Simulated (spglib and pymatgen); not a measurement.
Space group Fm-3m (No. 225); a = 12.2537 Å, b = 12.2537 Å, c = 12.2537 Å, α = 90.00°, β = 90.00°, γ = 90.00°

| atom | site | symmetry | x | y | z |
|---|---|---|---|---|---|
| Cs | 8c | -43m | 0.2500 | 0.2500 | 0.2500 |
| Ag | 4b | m-3m | 0.5000 | 0.5000 | 0.5000 |
| Bi | 4a | m-3m | 0.0000 | 0.0000 | 0.0000 |
| I | 24e | 4m.m | 0.0000 | 0.0000 | 0.2531 |

**Question.** Describe the stacking of atomic layers parallel to (111) and the surface mesh of an ideal cut.

**Answer.** Surface mesh 8.665 Å × 8.665 Å, angle 120.0°, area 65.02 Å². The stacking repeats (up to a lateral shift) every 7.075 Å. Layers (atoms within 0.1 Å grouped), per mesh:

```tsv
layer	height (Å)	atoms	formal charge	gap to next (Å)
1	0.02	Cs I3	-2	1.75
2	1.77	Ag	+1	1.75
3	3.52	I3 Cs	-2	1.78
4	5.31	Bi	+3	1.78
```

With formal charges Cs +1, Ag +1, Bi +3, I -1: every repeat unit of whole layers carries a dipole, Tasker type III (polar); the ideal cut needs charge compensation.

Structure: Materials Project mp-1113264, relaxed with DFT. By spglib and pymatgen, symprec 0.01 Å.
